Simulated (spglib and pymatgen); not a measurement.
TlPF6 in R-3m

Space group R-3m, hexagonal axes (No. 166); a = b = 5.312 Å, c = 14.274 Å, α = β = 90.00°, γ = 120.00°

```json
[
 {"atom": "Tl", "site": "3b", "symmetry": "-3m", "x": "0.0000", "y": "0.0000", "z": "0.5000"},
 {"atom": "P", "site": "3a", "symmetry": "-3m", "x": "0.0000", "y": "0.0000", "z": "0.0000"},
 {"atom": "F", "site": "18h", "symmetry": ".m", "x": "0.2878", "y": "0.1439", "z": "0.0654"}
]
```

### Question
Do the factor-group analysis of the Γ-point phonons.

### Answer
Point group -3m, 8 atoms in the primitive cell, 24 modes. Γ = 2A1g + A2g + 3Eg + A1u + 4A2u + 5Eu. Acoustic: A2u + Eu. IR active: 3A2u + 4Eu. Raman active: 2A1g + 3Eg. Silent: A2g + A1u. (Labels as in phonopy's character tables, standard setting.)

### Question
Which tensor components does the point group allow?

### Answer
Point group: -3m
Centre of inversion: yes
Chiral (Sohncke) group: no
Spontaneous polarisation: forbidden
Dielectric tensor: 2 independent; non-zero ε11, ε22, ε33
Piezoelectric tensor: all zero
Elastic tensor: 6 independent; non-zero C11, C12, C13, C14, C22, C23, C24, C33, C44, C55, C56, C66

(Cartesian frame: a along x, b in the xy plane; Voigt indices.)

Coordinates from mp-675283 of the Materials Project (computed, not measured). (spglib and pymatgen; tolerance 0.01 Å.)
